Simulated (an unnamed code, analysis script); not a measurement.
# EuO: spin spirals and exchange, part 2 of 2

Spirals are solved in the crystal's own cell at each q. What do they say of the order in EuO?

unnamed code; PBEsol with U = 6 eV on Eu f (ortho-atomic projectors), PAW set soft_1 (files made for PBE).

So far. Step 2 (The collinear state): The run ends ferromagnetic, with a net moment of 7 μB a cell. With one Eu atom carrying the moment, parallel order of its images is forced by the cell, not found. Step 3 (q = (0, 0, 0)): The largest moment is 6.75 μB, against 6.75 μB in the collinear run.

## Step 4: q = (0, 0, 0.25)

Level of this step: unnamed-code DFT, spin spiral by the generalised Bloch theorem, no spin-orbit coupling; PBEsol+U, PAW set soft_1; PAW set soft_1 (unnamed code).

Only q changes. The cell stays that of the crystal, since the generalised Bloch theorem carries the rotation from cell to cell.

The input, input.yaml:

```yaml
crystal:
  lattice:
    - [0.0, 2.57195, 2.57195]
    - [2.57195, 0.0, 2.57195]
    - [2.57195, 2.57195, 0.0]
  atoms:
    - { symbol: Eu, position: [0.0, 0.0, 0.0], spin: 6.75, spin_axis: [1.0, 0.0, 0.0] }
    - { symbol: O, position: [0.5, 0.5, 0.5] }
kpoints:
  mp_grid: { grid: [8, 8, 8] }
hamiltonian:
  xc: pbesol
  hubbard:
    projectors: ortho-atomic
    sites: [{ species: Eu, l: f, u_eff: 6.0 }]
  pseudopotentials: { kind: paw, paw: { folder: soft_1 }, xc_functional: pbe }
scf:
  occupations: { method: fermi_dirac, width: 0.05 }
  max_iter: 120
  convergence: { dr2_threshold: 1.0e-08 }
basis:
  ecutwfc: 420.0
magnetization:
  noncollinear: true
  spin_spiral: { q: [0.0, 0.0, 0.25] }
checkpoint:
  read: start
```

Command:

```
$ dft run input.yaml --threads 1 --pin off --max-ram 2816MiB --backend cpu --events-out ev --progress --plain --runs-dir out
```

Numbers of over 12 decimals in the logs are rounded to 6 here.

The program printed:

```text
[...]
Crystal: 2 atoms, lattice volume = 34.027 Å³
Basis set: ecut = 420 eV, 645 PW (Γ)
Bands: 32, of which v1, the nominal top of the filled ones, is band 23 counted from 1 (22 counted from 0)
Symmetry: 1 space group operations
k-points: 512
[...]
SCF iter   8: F=-9228.356914 eV  HF=-9228.356914 eV  |F-HF|=1.02e-10  |Δ(HF+E_count)|=   1.74e-8  Δρ=1.67e-6  dr2=2.76e-10  dr2_m=3.22e-10  ethr=9.93e-12  |M|=6.89e0 ∫|m|=7.13e0 μB  |m|>n=0.0e0 m-floor=0.0e0 τ_xc=5.1e-3 mc-row=0.0e0  ⟨swp⟩=4.0  Hψ=49021  notcnv=0
SCF 1, on 32 bands, converged in 8 iterations: F = -9228.356914 eV; the run's SCF on all bands comes behind
[...]
SCF converged after 8 iterations
Magnetization: |M| = 6.8875 μB,  M = (+6.8875, -0.0000, +0.0000) μB
Absolute magnetization: 7.1326 μB (∫|m|, with the PAW one-centre terms)
  site 0: m = (+6.7479, -0.0000, +0.0000) μB, |m| = 6.7479 μB  (R = 1.06 Å)
  site 1: m = (-0.0614, +0.0000, +0.0000) μB, |m| = 0.0614 μB  (R = 1.06 Å)
Free energy (F): -9228.356914 eV
[...]
Internal energy: -9228.356871 eV  (E = F + TS)
E sigma→0 (E₀):  -9228.356893 eV
Entropy (-TS):   -0.000043 eV (-0.021 meV/atom)
Fermi energy:    12.606448 eV
[...]
--- Band table (eV; the first three rows and the last of 512) ---
  k-point 0: bands = [... 19 lower, 11.7363, 12.2533, 12.3157, 12.3157, 14.2683, 14.8788, 15.4180, 15.8295, ... 5 higher]
  k-point 1: bands = [... 19 lower, 11.7372, 12.2084, 12.2561, 12.2561, 13.7683, 15.5447, 15.8244, 15.8244, ... 5 higher]
  k-point 2: bands = [... 19 lower, 11.7397, 11.9717, 12.0548, 12.0548, 14.5474, 15.7087, 16.2235, 16.2235, ... 5 higher]
  k-point 511: bands = [... 19 lower, 11.7107, 12.1664, 12.1981, 12.2245, 14.5241, 15.2180, 15.4869, 15.5167, ... 5 higher]
Bands: 38, of which v1, the nominal top of the filled ones, is band 23 counted from 1 (22 counted from 0)
[...]
SCF iter   2: F=-9228.356914 eV  HF=-9228.356914 eV  |F-HF|=0.00e0  |Δ(HF+E_count)|=   4.43e-8  Δρ=1.25e-6  dr2=9.88e-11  dr2_m=1.76e-10  ethr=1.00e-12  |M|=6.89e0 ∫|m|=7.13e0 μB  |m|>n=0.0e0 m-floor=0.0e0 τ_xc=5.1e-3 mc-row=0.0e0  ⟨swp⟩=11.1  Hψ=119103  notcnv=0
SCF 2 converged in 2 iterations: F = -9228.356914 eV  dr2 = 9.88e-11
SCF converged after 10 iterations (8 of them on 32 bands)
Magnetization: |M| = 6.8875 μB,  M = (+6.8875, -0.0000, +0.0000) μB
Absolute magnetization: 7.1326 μB (∫|m|, with the PAW one-centre terms)
  site 0: m = (+6.7479, -0.0000, +0.0000) μB, |m| = 6.7479 μB  (R = 1.06 Å)
  site 1: m = (-0.0614, +0.0000, +0.0000) μB, |m| = 0.0614 μB  (R = 1.06 Å)
Free energy (F): -9228.356914 eV
[...]
Internal energy: -9228.356871 eV  (E = F + TS)
E sigma→0 (E₀):  -9228.356893 eV
Entropy (-TS):   -0.000043 eV (-0.021 meV/atom)
Fermi energy:    12.606452 eV
[...]
--- Band table (eV; the first three rows and the last of 512) ---
  k-point 0: bands = [... 19 lower, 11.7363, 12.2533, 12.3157, 12.3157, 14.2683, 14.8788, 15.4180, 15.8295, ... 11 higher]
  k-point 1: bands = [... 19 lower, 11.7372, 12.2084, 12.2561, 12.2561, 13.7683, 15.5447, 15.8244, 15.8244, ... 11 higher]
  k-point 2: bands = [... 19 lower, 11.7397, 11.9717, 12.0548, 12.0548, 14.5474, 15.7087, 16.2235, 16.2235, ... 11 higher]
  k-point 511: bands = [... 19 lower, 11.7107, 12.1665, 12.1981, 12.2245, 14.5241, 15.2180, 15.4869, 15.5167, ... 11 higher]
```

Elapsed: 9.2 min, on 1 thread of Arm Neoverse V1, shared host; peak memory 1.7 GiB.

The energy of the cell lies 12.8 meV above that at q = 0, and the largest moment is 6.75 μB against 6.75 μB.

## Step 5: q = (0.25, 0, 0.25)

Changes to input.yaml since step 4:

```diff
@@ -24,3 +24,3 @@
   noncollinear: true
-  spin_spiral: { q: [0.0, 0.0, 0.25] }
+  spin_spiral: { q: [0.25, 0.0, 0.25] }
 checkpoint:
```

The program printed:

```text
[...]
Crystal: 2 atoms, lattice volume = 34.027 Å³
Basis set: ecut = 420 eV, 645 PW (Γ)
Bands: 32, of which v1, the nominal top of the filled ones, is band 23 counted from 1 (22 counted from 0)
Symmetry: 1 space group operations
k-points: 512
[...]
k-point 0: bands = [... 19 lower, 11.6964, 12.1204, 12.3820, 12.3820, 14.3012, 14.8441, 14.9327, 15.7973, ... 11 higher]
  k-point 1: bands = [... 19 lower, 11.7013, 12.1035, 12.1722, 12.2372, 14.5037, 14.9543, 15.7360, 15.8559, ... 11 higher]
  k-point 2: bands = [... 19 lower, 11.7213, 11.8970, 11.9666, 12.0013, 15.3537, 15.4382, 15.6086, 16.4831, ... 11 higher]
  k-point 511: bands = [... 19 lower, 11.7013, 12.1035, 12.1722, 12.2372, 14.5037, 14.9543, 15.7360, 15.8559, ... 11 higher]
[key lines of the parts left out:]
SCF converged after 10 iterations (8 of them on 32 bands)
Magnetization: |M| = 6.8462 μB,  M = (+6.8462, -0.0000, -0.0000) μB
Free energy (F): -9228.354889 eV
Fermi energy:    12.615900 eV
```

It took 9.3 min on 1 thread; peak memory 1.8 GiB.

The energy of the cell lies 14.9 meV above that at q = 0, and the largest moment is 6.75 μB against 6.75 μB.

## Step 6: q = (0.5, 0.25, 0.5)

Changes to input.yaml since step 5:

```diff
@@ -24,3 +24,3 @@
   noncollinear: true
-  spin_spiral: { q: [0.25, 0.0, 0.25] }
+  spin_spiral: { q: [0.5, 0.25, 0.5] }
 checkpoint:
```

The program printed:

```text
[...]
Crystal: 2 atoms, lattice volume = 34.027 Å³
Basis set: ecut = 420 eV, 645 PW (Γ)
Bands: 32, of which v1, the nominal top of the filled ones, is band 23 counted from 1 (22 counted from 0)
Symmetry: 1 space group operations
k-points: 512
[...]
k-point 0: bands = [... 19 lower, 11.7250, 11.9168, 12.1630, 12.2104, 14.6213, 15.4806, 15.5545, 15.9135, ... 11 higher]
  k-point 1: bands = [... 19 lower, 11.7122, 11.9210, 12.0599, 12.1190, 14.7704, 15.3576, 15.7138, 16.4909, ... 11 higher]
  k-point 2: bands = [... 19 lower, 11.7139, 11.8521, 11.9381, 11.9719, 15.0325, 15.4112, 15.6853, 17.2052, ... 11 higher]
  k-point 511: bands = [... 19 lower, 11.7310, 11.9445, 12.1241, 12.1839, 14.5975, 14.9983, 15.8086, 16.5594, ... 11 higher]
[key lines of the parts left out:]
SCF converged after 11 iterations (8 of them on 32 bands)
Magnetization: |M| = 6.6140 μB,  M = (+6.6140, -0.0000, +0.0000) μB
Free energy (F): -9228.344868 eV
Fermi energy:    12.592890 eV
```

The job ended after 10 min (1 thread; peak memory 1.8 GiB).

The energy of the cell lies 24.9 meV above that at q = 0, and the largest moment is 6.74 μB against 6.75 μB.

## Step 7: q = (0.5, 0.5, 0.75)

Changes to input.yaml since step 6:

```diff
@@ -24,3 +24,3 @@
   noncollinear: true
-  spin_spiral: { q: [0.5, 0.25, 0.5] }
+  spin_spiral: { q: [0.5, 0.5, 0.75] }
 checkpoint:
```

The program printed:

```text
[...]
Crystal: 2 atoms, lattice volume = 34.027 Å³
Basis set: ecut = 420 eV, 645 PW (Γ)
Bands: 32, of which v1, the nominal top of the filled ones, is band 23 counted from 1 (22 counted from 0)
Symmetry: 1 space group operations
k-points: 512
[...]
k-point 0: bands = [... 19 lower, 11.7448, 11.8552, 11.8684, 11.9951, 15.3814, 16.2295, 16.5308, 16.8050, ... 11 higher]
  k-point 1: bands = [... 19 lower, 11.7464, 11.8476, 11.8844, 11.9251, 15.6247, 16.1753, 16.3377, 16.8327, ... 11 higher]
  k-point 2: bands = [... 19 lower, 11.6980, 11.7996, 11.8855, 12.0014, 15.0049, 15.6899, 16.1389, 16.8027, ... 11 higher]
  k-point 511: bands = [... 19 lower, 11.7509, 11.8803, 11.9185, 12.0270, 15.3702, 15.4848, 16.4128, 16.4609, ... 11 higher]
[key lines of the parts left out:]
SCF converged after 13 iterations (10 of them on 32 bands)
Magnetization: |M| = 6.3888 μB,  M = (+6.3888, +0.0000, -0.0000) μB
Free energy (F): -9228.344868 eV
Fermi energy:    12.592877 eV
```

Elapsed: 11 min, on 1 thread; peak memory 1.8 GiB.

The energy of the cell lies 24.9 meV above that at q = 0, and the largest moment is 6.74 μB against 6.75 μB.

The other 5 runs of this kind were made alike; their results stand in the table below.

## Step 8: E(q)

```csv
q (reciprocal lattice),path length (1/Å),E(q) − E(0) (meV a magnetic atom),|m| Eu no. 1 (μB)
"(0, 0, 0)",0.000,0.00,6.75
"(0.25, 0, 0.25)",0.611,14.85,6.75
"(0.5, 0, 0.5)",1.221,25.47,6.74
"(0.5, 0.25, 0.5)",1.750,24.87,6.74
"(0.5, 0.25, 0.75)",2.279,27.17,6.74
"(0.5, 0.5, 0.75)",2.808,24.87,6.74
"(0.25, 0.25, 0.5)",3.337,22.70,6.74
"(0, 0, 0.25)",3.866,12.83,6.75
"(0, 0, 0)",4.395,0.00,6.75
"(0.25, 0.25, 0.25)",4.924,12.83,6.75
"(0.5, 0.5, 0.5)",5.453,24.19,6.74
```

With one magnetic atom a cell, ħω(q) = 4 [E(q) − E(0)] / (M sin²θ) gives frozen-magnon energies, M being the cell's moment at q = 0.

4 [E(q) - E(0)] / (M sin^2 theta), M the cell's moment at q = 0. The magnon branches at the labelled points (meV):

```csv
point,branch 1
Γ,0.0
X,14.6
halfway,14.2
Γ,0.0
L,13.8
```

## Step 9: What came out

* highest frozen magnon on the path: 15.5 meV
* lowest point of the path: q = 0
* highest point: 27.2 meV a magnetic atom

What this shows: No spiral that was run lies below the ferromagnetic state at q = 0, and winding the moments costs up to 27.2 meV a magnetic atom. The moments change by at most 1 % from their size at q = 0, so they are well localised. No spin model is given, since the independent points are too few for the number of shells that the script fitted. The 10 spiral runs took 1.6 h of wall time, added up. On f shells a spiral can end in a higher orbital state at some q, which shows as jumps in E(q).

[Logs and program files are shortened in this print: banners, set-up blocks, solver, clock and traceback lines can be left out without a mark of their own.]

[Logs are printed without paths, hosts, clocks, repeated set-up lines and the standing remarks that a program may print on its own settings, such as how far it seeks lower states.]

[Hosts, paths, dates, database ids (printed as entryN), source tags and the programs' standing remarks are cut or masked in the printed files.]
